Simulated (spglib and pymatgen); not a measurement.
```cif
data_Cr4Li4O32W8
_chemical_formula_sum 'Li4 Cr4 W8 O32'
_space_group_name_H-M_alt 'C2/c'
_space_group_IT_number 15
_space_group_name_Hall '-C 2yc'
_cell_length_a 9.38947
_cell_length_b 11.49821
_cell_length_c 5.02187
_cell_angle_alpha 90.000
_cell_angle_beta 90.918
_cell_angle_gamma 90.000
loop_
_atom_site_label
_atom_site_type_symbol
_atom_site_symmetry_multiplicity
_atom_site_Wyckoff_symbol
_atom_site_fract_x
_atom_site_fract_y
_atom_site_fract_z
_atom_site_occupancy
Li1 Li 4 e 0.00000 0.16220 0.75000 1
Cr1 Cr 4 e 0.00000 0.32410 0.25000 1
W1 W 8 f 0.25110 0.08770 0.24430 1
O1 O 8 f 0.13590 0.43980 0.08060 1
O2 O 8 f 0.11690 0.68160 0.08660 1
O3 O 8 f 0.14640 0.04890 0.55690 1
O4 O 8 f 0.12320 0.19440 0.11040 1
```

### Question
How many optical modes are there at Γ, of which symmetry, and which show in IR and Raman spectra?

### Answer
Point group 2/m, 24 atoms in the primitive cell, 72 modes. Γ = 17Ag + 19Bg + 17Au + 19Bu. Acoustic: Au + 2Bu. IR active: 16Au + 17Bu. Raman active: 17Ag + 19Bg. Silent: none. (Labels as in phonopy's character tables, standard setting.)

The structure is the DFT-relaxed one (GGA, GGA+U or r2SCAN) of Materials Project entry mp-1191127. Worked out with spglib and pymatgen to 0.01 Å.
